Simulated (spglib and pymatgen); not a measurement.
**Ba2IrO4 in I4/mmm**

Space group I4/mmm (No. 139); a = 4.0331 Å, b = 4.0331 Å, c = 13.4368 Å, α = 90.00°, β = 90.00°, γ = 90.00°

| atom | site | symmetry | x | y | z |
|---|---|---|---|---|---|
| Ba | 4e | 4mm | 0.0000 | 0.0000 | 0.3549 |
| Ir | 2a | 4/mmm | 0.0000 | 0.0000 | 0.0000 |
| O | 4c | mmm. | 0.0000 | 0.5000 | 0.0000 |
| O | 4e | 4mm | 0.0000 | 0.0000 | 0.1542 |

Generate every atomic position in the conventional cell.

14 atoms, in fractional coordinates:

```tsv
atom	x	y	z
Ba	0.0000	0.0000	0.3549
Ba	0.0000	0.0000	0.6451
Ba	0.5000	0.5000	0.1451
Ba	0.5000	0.5000	0.8549
Ir	0.0000	0.0000	0.0000
Ir	0.5000	0.5000	0.5000
O	0.0000	0.5000	0.0000
O	0.0000	0.5000	0.5000
O	0.5000	0.0000	0.0000
O	0.5000	0.0000	0.5000
O	0.0000	0.0000	0.1542
O	0.0000	0.0000	0.8458
O	0.5000	0.5000	0.3458
O	0.5000	0.5000	0.6542
```

Structure: Materials Project mp-755117, relaxed with DFT. (spglib and pymatgen; tolerance 0.01 Å.)
